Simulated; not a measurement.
Species: bromo(trihydroxy)silane, sum formula H3SiO3Br (charge 0, singlet). 
Geometry from a B3LYP-D3(BJ)/def2-TZVP optimisation:
```xyz
8

Si     0.2120    -0.2105    -0.8024
Br    -0.3440     0.3416     1.3022
O      0.9340     1.0566    -1.5165
O     -1.1300    -0.6090    -1.6250
O      1.2306    -1.4746    -0.7742
H      0.4831     1.9049    -1.5170
H     -1.7120    -1.2813    -1.2612
H      2.0259    -1.4149    -0.2386
```

Quantity: vertical ionisation energy (to the doublet state of charge +1; each state is the SCF solution reached for its spin; the molecule has degenerate orbitals, so one determinant may break the symmetry), in eV. Correlated levels leave the core frozen unless marked. UHF or UKS for open shells. Spin-orbit coupling is left out. Frozen are the shells of the preceding noble gas and the d and f shells that filled before the atom's block. No relativistic terms. CBS marks a two-point X^-3 extrapolation of the correlation energy; Hartree-Fock from the larger set. The bracket is a focal-point correction in the basis named.

| level | program | vertical ionisation energy (eV) |
|---|---|---|
| PBE/def2-TZVPD | unnamed code | ___ |
| r2SCAN/def2-TZVPD | unnamed code | ___ |
| BHLYP/def2-TZVPD | unnamed code | 11.02 |
| SCS-MP2/def2-TZVPPD | unnamed code | 11.04 |
| CCSD/def2-SVPD | unnamed code | 10.93 |
| CCSD/def2-TZVPPD | unnamed code | 10.99 |
| RI-MP2/CBS(def2-TZVPPD,def2-QZVPPD)+[CCSD(T)-MP2]/def2-TZVPPD | unnamed code | ___ |

What belongs in the gaps?


- PBE/def2-TZVPD, vertical ionisation energy (eV): 10.39
- r2SCAN/def2-TZVPD, vertical ionisation energy (eV): 10.65
- RI-MP2/CBS(def2-TZVPPD,def2-QZVPPD)+[CCSD(T)-MP2]/def2-TZVPPD, vertical ionisation energy (eV): 11.18
